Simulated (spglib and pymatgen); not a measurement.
```cif
data_F20Sb4Tl8
_chemical_formula_sum 'Tl8 Sb4 F20'
_space_group_name_H-M_alt 'Cmcm'
_space_group_IT_number 63
_space_group_name_Hall '-C 2c 2'
_cell_length_a 6.43429
_cell_length_b 13.81627
_cell_length_c 6.66509
_cell_angle_alpha 90.000
_cell_angle_beta 90.000
_cell_angle_gamma 90.000
loop_
_atom_site_label
_atom_site_type_symbol
_atom_site_symmetry_multiplicity
_atom_site_Wyckoff_symbol
_atom_site_fract_x
_atom_site_fract_y
_atom_site_fract_z
_atom_site_occupancy
Tl1 Tl 4 c 0.00000 0.24720 0.75000 1
Tl2 Tl 4 c 0.00000 0.43350 0.25000 1
Sb1 Sb 4 c 0.00000 0.09151 0.25000 1
F1 F 16 h 0.22740 0.12129 0.03523 1
F2 F 4 c 0.00000 0.23450 0.25000 1
```

Describe the stacking of atomic layers parallel to (001) and the surface mesh of an ideal cut.

Surface mesh 6.434 Å × 7.621 Å, angle 115.0°, area 44.45 Å². The stacking repeats (up to a lateral shift) every 6.665 Å. Layers (atoms within 0.1 Å grouped), per mesh:

```
layer  height (Å)     atoms  formal charge  gap to next (Å)
-----  ----------  --------  -------------  ---------------
1            0.00  F Sb Tl2             +4             1.43
2            1.43        F2             -2             0.47
3            1.90        F2             -2             1.43
4            3.33  F Sb Tl2             +4             1.43
5            4.76        F2             -2             0.47
6            5.23        F2             -2             1.43
```

With formal charges Tl +1, Sb +3, F -1: the layers are charged, but a repeat unit that starts at layer 3 has no dipole, Tasker type II (non-polar for that cut).

Coordinates from mp-1208164 of the Materials Project (computed, not measured). (spglib and pymatgen; tolerance 0.01 Å.)
